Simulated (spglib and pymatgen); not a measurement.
Simulated powder pattern, Fe Kα, λ = 1.93735 Å (kinematic, ideal powder, no thermal factors, no anomalous dispersion; the 14 strongest lines at most, above 1 %, up to 2θ = 90°):

| 2θ (°) | I/Imax (%) |
|---|---|
| 22.64 | 9.7 |
| 26.60 | 100 |
| 27.77 | 6.6 |
| 36.12 | 5.5 |
| 39.75 | 11 |
| 42.20 | 17 |
| 42.26 | 29 |
| 48.41 | 4.9 |
| 48.47 | 7.2 |
| 62.48 | 8.0 |
| 64.42 | 13 |
| 72.06 | 18 |
| 72.15 | 19 |
| 87.29 | 5.0 |

### Question
To which candidate does the pattern belong?
(A) Na3LiP2O7, C222₁ (No. 20), a = 5.5604 Å, b = 9.2426 Å, c = 12.4212 Å, α = β = γ = 90.00°
(B) LiH6NO6, Cmcm (No. 63), a = 6.9391 Å, b = 12.6856 Å, c = 6.0686 Å, α = β = γ = 90.00°
(C) LiMoP2O7, P2₁ (No. 4), a = 5.0052 Å, b = 8.5974 Å, c = 7.1454 Å, α = γ = 90.00°, β = 108.71°
(D) Li14P2(N2O)3, P-3 (No. 147), a = b = 5.6986 Å, c = 8.0720 Å, α = β = 90.00°, γ = 120.00°

### Answer
D, Li14P2(N2O)3, P-3 (No. 147), a = b = 5.6986 Å, c = 8.0720 Å, α = β = 90.00°, γ = 120.00°

Other candidates: Na3LiP2O7, DFT-relaxed, Materials Project mp-1020164; LiMoP2O7, DFT-relaxed, Materials Project mp-18987; LiH6NO6, DFT-relaxed, Materials Project mp-23906.

The structure is the DFT-relaxed one (GGA, GGA+U or r2SCAN) of Materials Project entry mp-1020011. Analysis: spglib and pymatgen, 0.01 Å.
